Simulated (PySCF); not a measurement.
The scaffold SiH2(OH)-X carries different groups X. Isolated molecules, 0 K electronic values unless said otherwise. One relaxed conformer stands for each flexible species; it need not be the lowest. Strings in code marks are SMILES.

Level of theory: PBE0-D4/def2-TZVP in PySCF. All candidates: neutral, multiplicity 1. Delta-SCF ions had no search for a lower state. Excitations are Tamm–Dancoff values on a coarser integration grid. The basis has no diffuse functions, so Rydberg states are missing or too high.

- S1 excitation (TDA): 7.35 eV
- T1 excitation (TDA): 7.03 eV
- vertical ionisation energy (Delta-SCF): 10.36 eV

### Question
Name which member has these values.
A) `CO[SiH2]O` (C–O–Si–O torsion -164°, O–Si–O–H torsion 56°)
B) `B[SiH2]O`
C) `CC(=O)[SiH2]O` (O–C–Si–O torsion 0°, C–Si–O–H torsion 0°)
D) `N#C[SiH2]O`

### Answer
A, `CO[SiH2]O` (C–O–Si–O torsion -164°, O–Si–O–H torsion 56°). The others give `N#C[SiH2]O`: 6.71 eV, 5.70 eV, 11.85 eV; `B[SiH2]O`: 3.94 eV, 2.95 eV, 10.20 eV; `CC(=O)[SiH2]O` (O–C–Si–O torsion 0°, C–Si–O–H torsion 0°): 3.70 eV, 2.93 eV, 9.36 eV
